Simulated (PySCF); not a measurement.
Gas-phase reaction: H3SiNH2 + N2H2 + 2 SiH = 3 H2SiNH

Energies from PySCF, thermal terms from the rigid-rotor harmonic-oscillator model, ideal gas at 1 bar. † marks an energy on the PBE0/def2-TZVP geometry and frequencies; other levels use their own. Open shells (unrestricted): SiH (multiplicity 2); the rest are closed-shell singlets. Spin-orbit splitting is ignored; it lowers the true energy and changes the entropy of SiH. H3SiNH2, H2SiNH: computed as isolated molecules; such fragments, hydroxides, amides, oligomers or adducts are transient or little studied in the gas.

PBE0/def2-SVP† gives ΔH°(298 K) = -327 kJ.

Q: What do PBE/def2-TZVP†, LDA/def2-TZVP†, PBE0/def2-TZVP give?

A: PBE/def2-TZVP†: -402 kJ; LDA/def2-TZVP†: -469 kJ; PBE0/def2-TZVP: -369 kJ. For scale, ΔH°(298 K) is -327 kJ at this level, -384 kJ at ωB97M-V/def2-TZVP†, and runs from -817 to -152 kJ over the 20 levels computed.
